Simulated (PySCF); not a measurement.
Gas-phase reaction: 2 SbF₃ → Sb₂ + 3 F₂

Computed with PySCF and rigid-rotor harmonic-oscillator thermochemistry at 1 bar. † marks an energy on the PBE0/def2-TZVP geometry and frequencies. CCSD(T) freezes the core. All species are closed-shell singlets. Sb: scalar-relativistic def2 core potential, no spin-orbit coupling. CCSD(T) isn't extrapolated to the basis-set limit; its ΔH°(298 K) is 1692.3 kJ in def2-SVP and 1852.0 kJ in def2-TZVPP. The harmonic model lacks anharmonicity and excited electronic states, which grow with temperature; levels with a mode under 35 cm⁻¹ are left out.

ΔH° and ΔS° at 298 K: BLYP/def2-TZVP† 1835 kJ, 256 J/K; CCSD(T)/def2-TZVPP† 1852 kJ, 256 J/K; PBE/def2-TZVP† 1836 kJ, 256 J/K.

Task: With the heat capacities included, give log10 K (1 bar) at 600, 800, 1200, 1600, 1800 K from BLYP/def2-TZVP†, CCSD(T)/def2-TZVPP†, PBE/def2-TZVP†.

Result: 
```csv
T (K),BLYP/def2-TZVP†,CCSD(T)/def2-TZVPP†,PBE/def2-TZVP†
600,-146.5,-148.0,-146.6
800,-106.7,-107.8,-106.8
1200,-67.0,-67.8,-67.0
1600,-47.2,-47.8,-47.3
1800,-40.7,-41.2,-40.7
```
